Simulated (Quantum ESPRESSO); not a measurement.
# Convergence series on Na₂S (Fm-3m, 3 atoms in the cell)

```
CELL_PARAMETERS angstrom
      0.00000     3.25403     3.25403
      3.25403     0.00000     3.25403
      3.25403     3.25403     0.00000
ATOMIC_POSITIONS crystal
  Na 0.25000 0.25000 0.25000
  Na 0.75000 0.75000 0.75000
  S  0.00000 0.00000 0.00000
```

Method: PBE, PseudoDojo standard norm-conserving (PBE) pseudopotentials (plane waves; Quantum ESPRESSO).

The starting cell comes from a database of computed structures (which also holds hypothetical and non-ambient phases and stackings), without a prior relaxation at this level. Its lattice was rescaled by a random factor within 2.5 % of one.

Held fixed: ecutwfc = 90 Ry; occupations = fixed; potentials = {Na: Na.upf, S: S.upf}; K_POINTS = automatic 7 7 7 0 0 0; nbnd = 16.

ΔF is the free energy per atom less that of the last row (7.3e-14 Ry).

The series runs over conv_thr = 0.0073 Ry; 0.00073 Ry; 7.3e-05 Ry; 7.3e-06 Ry; 7.3e-07 Ry; 7.3e-08 Ry; 7.3e-10 Ry; 1e-10 Ry; 7.3e-12 Ry; 7.3e-14 Ry.

Q: From which setting on does the gap on the mesh stay within 0.01 eV of the last one?

A: From conv_thr = 0.00073 Ry on; the one before it is off by 0.034 eV. The value it settles on is 2.534 eV at this level of theory and with the other settings as held.

Q: From which setting on does the pressure stay within 0.05 GPa of the last one?

A: From conv_thr = 0.00073 Ry on; the one before it is off by 0.67 GPa. The value it settles on is 0.85 GPa at this level of theory and with the other settings as held.

```csv
conv_thr,ΔF (meV/atom),pressure (GPa),gap on the mesh (eV),iterations
0.0073 Ry,0.54,1.52,2.500,3
0.00073 Ry,0.08,0.88,2.541,4
7.3e-05 Ry,0.08,0.88,2.541,4
7.3e-06 Ry,0.01,0.82,2.532,5
7.3e-07 Ry,0.00,0.86,2.533,7
7.3e-08 Ry,0.00,0.86,2.535,8
7.3e-10 Ry,0.00,0.85,2.534,9
1e-10 Ry,0.00,0.85,2.534,10
7.3e-12 Ry,0.00,0.85,2.534,11
7.3e-14 Ry,0.00,0.85,2.534,12
```

The gap is read on the k-point mesh of the run and can differ from the gap over the whole zone at this level.
